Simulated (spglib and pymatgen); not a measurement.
## NbSiNi in Pnma

Space group Pnma (No. 62); a = 6.2405 Å, b = 3.6934 Å, c = 7.0789 Å, α = 90.00°, β = 90.00°, γ = 90.00°

```json
[
 {"atom": "Nb", "site": "4c", "symmetry": ".m.", "x": "0.0189", "y": "0.2500", "z": "0.1764"},
 {"atom": "Si", "site": "4c", "symmetry": ".m.", "x": "0.2194", "y": "0.7500", "z": "0.3830"},
 {"atom": "Ni", "site": "4c", "symmetry": ".m.", "x": "0.1546", "y": "0.2500", "z": "0.5674"}
]
```

Describe the stacking of atomic layers parallel to (011) and the surface mesh of an ideal cut.

Surface mesh 6.241 Å × 7.985 Å, angle 90.0°, area 49.83 Å². The stacking repeats (up to a lateral shift) every 3.275 Å. Layers (atoms within 0.1 Å grouped), per mesh:

```
layer  height (Å)  atoms  gap to next (Å)
-----  ----------  -----  ---------------
1            0.00    Si2             0.16
2            0.16    Ni2             0.80
3            0.96    Nb2             0.48
4            1.44    Nb2             0.80
5            2.24    Ni2             0.16
6            2.40    Si2             0.87
```

Structure: Materials Project mp-1102658, relaxed with DFT. Analysis: spglib and pymatgen, 0.01 Å.
